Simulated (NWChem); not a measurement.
```tsv
	SMILES	formula	geometry optimised at
A	C1([SiH2]OC=1)C#N	C3H3NOSi	PBE0/def2-SVP
B	O[Si@@H]1C=CO1	C2H4O2Si	PBE0/def2-SVP
C	C1C=C([SiH2]1)F	C3H5FSi	PBE0/def2-SVP
D	[SiH2](OC#N)C#C	C3H3NOSi	PBE0/def2-SVP
```

Rank by solvation free energy in water, lowest first, as NWChem gives it at PBE0/def2-SVP with SMD on gas-phase geometries. Flexible species stand in one conformer each, which need not be the lowest.

B (-4.8 kcal/mol), A (-3.5 kcal/mol), D (-0.8 kcal/mol), C (2.1 kcal/mol)
